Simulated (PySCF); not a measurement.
Gas-phase reaction: Si + 2 Cl + O = SiOCl₂

Energies from PySCF, thermal terms from the rigid-rotor harmonic-oscillator model, ideal gas at 1 bar. † marks an energy on the PBE0/def2-TZVP geometry and frequencies; other levels use their own. CCSD(T) freezes the core. 6-31G* has spherical d functions here. Open shells (unrestricted): Si (multiplicity 3, electronic degeneracy 9), Cl (multiplicity 2, electronic degeneracy 6), O (multiplicity 3, electronic degeneracy 9); the rest are closed-shell singlets. Spin-orbit splitting is ignored; it lowers the true energy and changes the entropy of Si, Cl, O. B3LYP is the form with VWN-RPA correlation. SiOCl₂: computed as isolated molecules; such fragments, hydroxides, amides, oligomers or adducts are transient or little studied in the gas. CCSD(T) isn't extrapolated to the basis-set limit; its ΔH°(298 K) is -1220.3 kJ in def2-SVP and -1342.4 kJ in def2-TZVPP. The harmonic model lacks anharmonicity and excited electronic states, which grow with temperature; levels with a mode under 35 cm⁻¹ are left out.

```json
[
 {"level": "B3LYP/6-31G*", "ΔE electronic, kJ": "-1298", "ΔH°(298 K), kJ": "-1290", "ΔS°(298 K), J/K": "-364", "ΔG°(1000 K), kJ": "-920"},
 {"level": "BLYP/def2-TZVP†", "ΔE electronic, kJ": "-1380", "ΔH°(298 K), kJ": "-1371", "ΔS°(298 K), J/K": "-365", "ΔG°(1000 K), kJ": "-1000"},
 {"level": "CCSD(T)/def2-SVP†", "ΔE electronic, kJ": "-1229", "ΔH°(298 K), kJ": "-1220", "ΔS°(298 K), J/K": "-365", "ΔG°(1000 K), kJ": "-849"},
 {"level": "CCSD(T)/def2-TZVPP†", "ΔE electronic, kJ": "-1351", "ΔH°(298 K), kJ": "-1342", "ΔS°(298 K), J/K": "-365", "ΔG°(1000 K), kJ": "-971"},
 {"level": "PBE/def2-TZVP†", "ΔE electronic, kJ": "-1450", "ΔH°(298 K), kJ": "-1441", "ΔS°(298 K), J/K": "-365", "ΔG°(1000 K), kJ": "-1070"},
 {"level": "PBE0/def2-QZVP†", "ΔE electronic, kJ": "-1392", "ΔH°(298 K), kJ": "-1383", "ΔS°(298 K), J/K": "-365", "ΔG°(1000 K), kJ": "-1012"},
 {"level": "PBE0/def2-TZVP", "ΔE electronic, kJ": "-1389", "ΔH°(298 K), kJ": "-1380", "ΔS°(298 K), J/K": "-365", "ΔG°(1000 K), kJ": "-1009"},
 {"level": "r2SCAN/def2-TZVP†", "ΔE electronic, kJ": "-1430", "ΔH°(298 K), kJ": "-1421", "ΔS°(298 K), J/K": "-365", "ΔG°(1000 K), kJ": "-1050"}
]
```
ΔH° is lowest at PBE/def2-TZVP† and highest at CCSD(T)/def2-SVP†. No reference value is set beside these.
